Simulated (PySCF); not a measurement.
Gas-phase reaction: CS₂ + 3 O = COS + SO₂

Method: PySCF energies plus ideal-gas RRHO corrections (1 bar). The comparison is the NASA 1993 polynomial table, which mixes measured and estimated data. † marks an energy on the PBE0/def2-TZVP geometry and frequencies; other levels use their own. 6-31G* has spherical d functions here. Open shells (unrestricted): O (multiplicity 3, electronic degeneracy 9); the rest are closed-shell singlets. Spin-orbit splitting is ignored; it lowers the true energy and changes the entropy of O. B3LYP is the form with VWN-RPA correlation. The harmonic model lacks anharmonicity and excited electronic states, which grow with temperature; levels with a mode under 35 cm⁻¹ are left out.

log10 K (1 bar standard state):

| T (K) | table | B3LYP/6-31G* | M06-2X/def2-TZVP† | PBE/def2-SVP | PBE/def2-TZVP† | LDA/def2-TZVP† |
|---|---|---|---|---|---|---|
| 500 | 123.0 | 109.6 | 119.5 | 125.8 | 132.2 | 159.5 |
| 600 | 100.3 | 89.1 | 97.4 | 102.6 | 107.9 | 130.7 |
| 800 | 71.8 | 63.4 | 69.6 | 73.6 | 77.5 | 94.6 |
| 1400 | 35.1 | 30.3 | 33.8 | 36.1 | 38.3 | 48.1 |
| 2000 | 20.3 | 17.0 | 19.4 | 21.1 | 22.6 | 29.4 |
Ten kJ in ΔG° is worth 1.04 decades in K at 500 K and 0.26 at 2000 K.
